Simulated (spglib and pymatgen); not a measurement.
## ScGaO3: a form to analyse

Space group P6₃cm (No. 185); a = 5.7347 Å, b = 5.7347 Å, c = 11.5319 Å, α = 90.00°, β = 90.00°, γ = 120.00°

```
atom  site  symmetry       x       y       z
----  ----  --------  ------  ------  ------
Sc      4b       3..  0.3333  0.6667  0.2378
Sc      2a       3.m  0.0000  0.0000  0.2764
Ga      6c       ..m  0.3340  0.3340  0.5033
O       6c       ..m  0.3055  0.3055  0.6704
O       6c       ..m  0.3617  0.3617  0.3383
O       4b       3..  0.3333  0.6667  0.0248
O       2a       3.m  0.0000  0.0000  0.4770
```

Primitive lattice vectors (Å):
```
 5.7347   0.0000   0.0000
-2.8673   4.9664   0.0000
 0.0000   0.0000  11.5319
```

Problem. Give the reciprocal lattice vectors (with 2π) and the volume of the Brillouin zone.

Solution. rows in 1/Å:
```
1.0956  0.6326  0.0000
0.0000  1.2651  0.0000
0.0000  0.0000  0.5449
```

Zone volume 0.7552 Å⁻³.

Problem. How many irreducible k-points remain of a Γ-centred 6×6×2 mesh, with time reversal?

Solution. 14 of 72.

Problem. Which high-symmetry points and path would a band plot use?

Solution. One answer among several that fit: the path of Hinuma et al. (seekpath, lattice type hP2): Γ–M, M–K, K–Γ, Γ–A, A–L, L–H, H–A, L–M, H–K.

| point | k1 | k2 | k3 |
|---|---|---|---|
| Γ | 0.0000 | 0.0000 | 0.0000 |
| M | 0.5000 | 0.0000 | 0.0000 |
| K | 0.3333 | 0.3333 | 0.0000 |
| A | 0.0000 | 0.0000 | 0.5000 |
| L | 0.5000 | 0.0000 | 0.5000 |
| H | 0.3333 | 0.3333 | 0.5000 |

Coordinates from mp-769079 of the Materials Project (computed, not measured). By spglib and pymatgen, symprec 0.01 Å.
